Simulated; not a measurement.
## Habitual settings against a tight run: AlAu (P1, 2 atoms in the cell)

Self-consistent single point.

```xyz
2
Lattice="3.2239 0.0000 0.0000 0.0000 3.2239 0.0000 0.0000 0.0000 3.2239" Properties=species:S:1:pos:R:3 pbc="T T T"
Al    -0.0044     0.0214    -0.0162
Au     1.6163     1.5905     1.6282
```

Computed with PBEsol, PAW files made with PBE (plane waves).

Base settings: basis.ecutwfc = 420 eV; kpoints.mp_grid.grid = 10 10 10; hamiltonian.xc = pbesol; hamiltonian.pseudopotentials = {kind: paw} (the program's default PAW files); scf.occupations.method = cold; scf.occupations.width = 0.2 eV.

Tight run (finer mesh or higher cutoff; not a proven limit): basis.ecutwfc: 420 eV → 590 eV; kpoints.mp_grid.grid: 10 10 10 → 14 14 14; scf.convergence.dr2_threshold: default (1e-07 eV) → 1e-09 eV. It gave Fermi level (on the code's own zero) 15.07 eV; pressure -4.89 GPa; largest force (vector length) 0.083 eV/Å.

Quick runs, as changes from the base:
- A: the base itself
- B: basis.ecutwfc: 420 eV → 335 eV; kpoints.mp_grid.grid: 10 10 10 → 6 6 6; hamiltonian.xc: pbesol → lda; scf.occupations.method: cold → gaussian; scf.occupations.width: 0.2 eV → 0.272 eV [LDA (PW92)]
- C: basis.ecutwfc: 420 eV → 210 eV; kpoints.mp_grid.grid: 10 10 10 → 8 8 8; hamiltonian.xc: pbesol → lda; scf.convergence.dr2_threshold: default (1e-07 eV) → 0.001 eV [LDA (PW92)]
- D: basis.ecutwfc: 420 eV → 210 eV; kpoints.mp_grid.grid: 10 10 10 → 2 2 2; scf.occupations.method: cold → methfessel_paxton; scf.occupations.width: 0.2 eV → 0.5 eV
- E: basis.ecutwfc: 420 eV → 210 eV; kpoints.mp_grid.grid: 10 10 10 → 4 4 4; scf.occupations.method: cold → methfessel_paxton; kpoints.mp_grid.shift: default → 0.5 0.5 0.5
- F: basis.ecutwfc: 420 eV → 250 eV; kpoints.mp_grid.grid: 10 10 10 → 1 1 1; scf.occupations.method: cold → fermi_dirac; scf.occupations.width: 0.2 eV → 0.5 eV; kpoints.mp_grid.shift: default → 0.5 0.5 0.5

Energies are extrapolated to zero smearing width, which holds to low order in the width alone.

Dashes: energy of B, C, another energy zero.

† marks runs with another functional, U, potentials or spin treatment: their distance from the tight run is not a convergence error alone.

The count of work is k-points × plane waves × bands × iterations; it is no time. 

Pressures in the table are the program's without its Pulay estimate, at a fixed set of plane waves; the tight run's value above holds the estimate.

The starting cell comes from a database of computed structures (which also holds hypothetical and non-ambient phases and stackings), without a prior relaxation at this level. Its atoms were displaced at random from the sites of space group no. 221. In the base run, with a pressure of about -5 GPa the cell is away from its equilibrium volume at this level.

```csv
run,energy less tight (meV/atom),pressure less tight (GPa),largest miss in a force vector (eV/Å),count of work / tight
A,3.5,-0.20,0.004,0.21
B†,–,-4.23,0.015,0.031
C†,–,-154.75,0.109,0.028
D,2698.4,-143.27,0.014,0.0019
E,2937.4,-146.93,0.060,0.0049
F,9698.9,36.82,0.234,0.00030
```

Among the runs at the tight run's level, the energy misses run from 3.5 to 9698.9 meV/atom.

Keys are those of the program.
